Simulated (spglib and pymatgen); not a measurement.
Space group R-3m, hexagonal axes (No. 166); a = 8.7219 Å, b = 8.7219 Å, c = 12.5008 Å, α = 90.00°, β = 90.00°, γ = 120.00°

```csv
atom,site,symmetry,x,y,z
Ce,6c,3m,0.0000,0.0000,0.3420
Fe,9d,.2/m,0.5000,0.5000,0.5000
Fe,18f,.2,0.0000,0.2839,0.0000
Fe,18h,.m,0.5034,0.0068,0.1538
Fe,6c,3m,0.0000,0.0000,0.0952
C,9e,.2/m,0.0000,0.5000,0.0000
```

Q: How many optical modes are there at Γ, of which symmetry, and which show in IR and Raman spectra?

A: Point group -3m, 22 atoms in the primitive cell, 66 modes. Γ = 5A1g + 3A2g + 8Eg + 4A1u + 10A2u + 14Eu. Acoustic: A2u + Eu. IR active: 9A2u + 13Eu. Raman active: 5A1g + 8Eg. Silent: 3A2g + 4A1u. (Labels as in phonopy's character tables, standard setting.)

The structure is the DFT-relaxed one (GGA, GGA+U or r2SCAN) of Materials Project entry mp-1191404. (spglib and pymatgen; tolerance 0.01 Å.)
